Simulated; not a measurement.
DFT, PBE, plane waves, the program's default PAW files: PIr2, long cell, atoms displaced (from the phase in space group 225, mp-2082) (P7Ir14), 21 atoms. Basis and mesh were picked for this test and aren't claimed converged.

```
Item                                                      Result
------------------------------  --------------------------------
cell                            3.93, 3.93, 27.51 Å; 60, 60, 60°
distance to the nearest atom                      2.29 to 2.41 Å
task                                                single point
k mesh                                                     6×6×1
hamiltonian.xc                                               pbe
kind of files                                                paw
scf.occupations.method                               fermi_dirac
scf.occupations.width                                    0.05 eV
scf.initial_density.chi_scale                                0.1
output.forces                                               true
binding of workers (--pin)                                   off
k-point pools (--kpoint-pools)                                 1
memory maximum (--max-ram)                                  8GiB
accuracy                                        medium (default)
basis.precision                                   auto (default)
basis.xc_grid                                        2 (default)
scf.eigensolver.kind                              auto (default)
scf.convergence.dr2_threshold              3.00382e-07 (default)
scf.lower_state_search                           light (default)
k-points after symmetry                                       20
bands at the start                                           161
electrons                                                    273
plane waves at Γ                                            5943
cutoff (eV)                                                  420
FFT grid                                               27×27×192
symmetry operations                                            1
```

One run each.

All on 4 threads. Base settings, kept where nothing else is said: scf.mixing.algorithm = auto (default), scf.mixing.preconditioner = auto (default), scf.algorithm = auto (default) (scf.mixing.beta, scf.mixing.ndim, scf.mixing.q_tf not set). The settings tried:…
- scf.mixing.algorithm = broyden, scf.mixing.beta = 0.1
- scf.mixing.algorithm = broyden, scf.mixing.preconditioner = kerker
- scf.mixing.algorithm = broyden
- scf.mixing.algorithm = broyden, scf.mixing.beta = 1
- scf.mixing.algorithm = broyden, scf.mixing.preconditioner = none
- scf.mixing.algorithm = broyden, scf.mixing.preconditioner = kerker, scf.mixing.q_tf = 1.5 1/Å
- scf.mixing.preconditioner = ldos
- scf.mixing.preconditioner = resta
- scf.mixing.preconditioner = kerker
- the base settings
- scf.mixing.algorithm = broyden, scf.mixing.preconditioner = kerker, scf.mixing.q_tf = 0.5 1/Å
- scf.mixing.algorithm = anderson, scf.mixing.ndim = 1
- scf.mixing.preconditioner = kerker_dos
- scf.mixing.algorithm = broyden, scf.mixing.beta = 0.3
- scf.mixing.algorithm = msr1
- scf.mixing.preconditioner = local_kerker
- scf.mixing.algorithm = anderson, scf.mixing.ndim = 4
- scf.mixing.algorithm = anderson
- scf.mixing.algorithm = anderson, scf.mixing.ndim = 16
- scf.mixing.ndim = 16
- scf.mixing.algorithm = broyden, scf.mixing.beta = 0.7
- scf.algorithm = direct_min
- scf.mixing.ndim = 4
- scf.mixing.preconditioner = none

Problem. Which settings need the fewest SCF iterations (all cycles of the run, searches included), which the most, and do any fail to converge?

Solution. Fewest SCF iterations (all cycles of the run, searches included), with those close behind: scf.mixing.preconditioner = ldos (8); the base settings (9); scf.mixing.ndim = 4 (9); scf.mixing.ndim = 16 (9); scf.algorithm = direct_min (10); scf.mixing.preconditioner = kerker_dos (11); scf.mixing.algorithm = broyden, scf.mixing.preconditioner = kerker, scf.mixing.q_tf = 1.5 1/Å (11). Most among those that reach the base run's result: scf.mixing.algorithm = anderson, scf.mixing.ndim = 1 (31). All converged.

```tsv
setting	SCF iterations (all cycles of the run, searches included)	applications of H to a band	end
scf.mixing.preconditioner = ldos	8	51510	converged
the base settings	9	50906	converged
scf.mixing.ndim = 4	9	51537	converged
scf.mixing.ndim = 16	9	50906	converged
scf.algorithm = direct_min	10	317421	converged
scf.mixing.preconditioner = kerker_dos	11	60810	converged
scf.mixing.algorithm = broyden, scf.mixing.preconditioner = kerker, scf.mixing.q_tf = 1.5 1/Å	11	60320	converged
scf.mixing.algorithm = msr1	12	59176	converged
scf.mixing.algorithm = broyden	12	67269	converged
scf.mixing.algorithm = anderson	12	67397	converged
scf.mixing.preconditioner = kerker	12	59176	converged
scf.mixing.algorithm = broyden, scf.mixing.preconditioner = kerker	12	67269	converged
scf.mixing.algorithm = broyden, scf.mixing.beta = 0.7	12	61066	converged
scf.mixing.algorithm = broyden, scf.mixing.beta = 1	12	60053	converged
scf.mixing.algorithm = anderson, scf.mixing.ndim = 16	12	66972	converged
scf.mixing.preconditioner = local_kerker	13	63234	converged
scf.mixing.algorithm = broyden, scf.mixing.beta = 0.3	13	71471	converged
scf.mixing.algorithm = anderson, scf.mixing.ndim = 4	13	62130	converged
scf.mixing.algorithm = broyden, scf.mixing.preconditioner = kerker, scf.mixing.q_tf = 0.5 1/Å	16	78550	converged
scf.mixing.algorithm = broyden, scf.mixing.beta = 0.1	17	81529	converged
scf.mixing.preconditioner = none	24	119909	converged
scf.mixing.preconditioner = resta	24	119909	converged
scf.mixing.algorithm = broyden, scf.mixing.preconditioner = none	27	139425	converged
scf.mixing.algorithm = anderson, scf.mixing.ndim = 1	31	105808	converged
```

An iteration's cost differs between solvers, so these counts don't give the time.

Keys are those of the program.
